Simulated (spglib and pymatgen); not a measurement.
## Bi4(TeSe)3 structure problem

```
CELL_PARAMETERS angstrom
     10.56159    -2.14235     0.00000
     10.56159     2.14235     0.00000
     -0.87358     0.00000     7.36304
ATOMIC_POSITIONS crystal
  Bi 0.09010 0.09010 0.70080
  Bi 0.59140 0.59140 0.19140
  Bi 0.41290 0.41290 0.80370
  Bi 0.91060 0.91060 0.30430
  Te 0.17500 0.17500 0.39120
  Te 0.82740 0.82740 0.61150
  Te 0.32690 0.32690 0.10650
  Se 0.00100 0.00100 0.00070
  Se 0.50220 0.50220 0.50150
  Se 0.66250 0.66250 0.88840
```

**Question.** Give the reciprocal lattice vectors (with 2π) and the volume of the Brillouin zone.

**Answer.** rows in 1/Å:
```
 0.2975  -1.4664   0.0353
 0.2975   1.4664   0.0353
 0.0000   0.0000   0.8533
```

Zone volume 0.7444 Å⁻³.

**Question.** How many irreducible k-points remain of a Γ-centred 8×8×6 mesh, with time reversal?

**Answer.** 114 of 384.

Structure: Materials Project mp-1227439, relaxed with DFT. By spglib and pymatgen, symprec 0.01 Å.
